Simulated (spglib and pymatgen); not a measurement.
```cif
data_Ba4Nd2O12Ta2
_chemical_formula_sum 'Ba4 Nd2 Ta2 O12'
_space_group_name_H-M_alt 'C2/m'
_space_group_IT_number 12
_space_group_name_Hall '-C 2y'
_cell_length_a 10.57580
_cell_length_b 6.11298
_cell_length_c 6.15762
_cell_angle_alpha 90.000
_cell_angle_beta 125.325
_cell_angle_gamma 90.000
loop_
_atom_site_label
_atom_site_type_symbol
_atom_site_symmetry_multiplicity
_atom_site_Wyckoff_symbol
_atom_site_fract_x
_atom_site_fract_y
_atom_site_fract_z
_atom_site_occupancy
Ba1 Ba 4 i 0.24882 0.00000 0.74497 1
Nd1 Nd 2 a 0.00000 0.00000 0.00000 1
Ta1 Ta 2 d 0.00000 0.50000 0.50000 1
O1 O 8 j 0.03142 0.26777 0.30278 1
O2 O 4 i 0.27034 0.00000 0.21095 1
```

Task: List the strongest reflections for Cu Kα1 radiation (λ = 1.54056 Å).

Result: Simulated powder pattern, Cu Kα1, λ = 1.54056 Å (kinematic, ideal powder, no thermal factors, no anomalous dispersion; the 30 strongest lines at most, above 1 %, up to 2θ = 90°):

| 2θ (°) | I/Imax (%) | hkl |
|---|---|---|
| 20.46 | 6.7 | (-1 1 1) |
| 28.98 | 49 | (-2 0 2) |
| 29.12 | 100 | (111) |
| 29.19 | 49 | (020) |
| 29.22 | 99 | (-3 1 1) |
| 41.60 | 56 | (-2 2 2) |
| 41.84 | 26 | (400) |
| 51.38 | 21 | (-1 1 3) |
| 51.57 | 34 | (-5 1 3)+(202) |
| 51.71 | 20 | (131) |
| 51.78 | 21 | (-3 3 1) |
| 51.83 | 31 | (420)+(-6 0 2) |
| 60.05 | 8.4 | (-4 0 4) |
| 60.36 | 17 | (222) |
| 60.53 | 8.9 | (040) |
| 60.59 | 17 | (-6 2 2) |
| 68.15 | 8.6 | (-4 2 4) |
| 68.28 | 9.7 | (-1 3 3) |
| 68.44 | 9.6 | (-5 3 3) |
| 68.49 | 9.0 | (-2 4 2) |
| 68.62 | 9.1 | (511) |
| 68.79 | 9.2 | (-7 1 1) |
| 76.30 | 8.5 | (440) |
| 82.86 | 6.0 | (-3 1 5) |
| 83.07 | 5.9 | (024) |
| 83.12 | 6.1 | (-7 1 5) |
| 83.48 | 5.9 | (242) |
| 83.60 | 5.6 | (151) |
| 83.75 | 6.0 | (-9 1 3) |
| 83.81 | 5.9 | (-7 3 1) |

Structure: Materials Project mp-1205600, relaxed with DFT. Worked out with spglib and pymatgen to 0.01 Å.
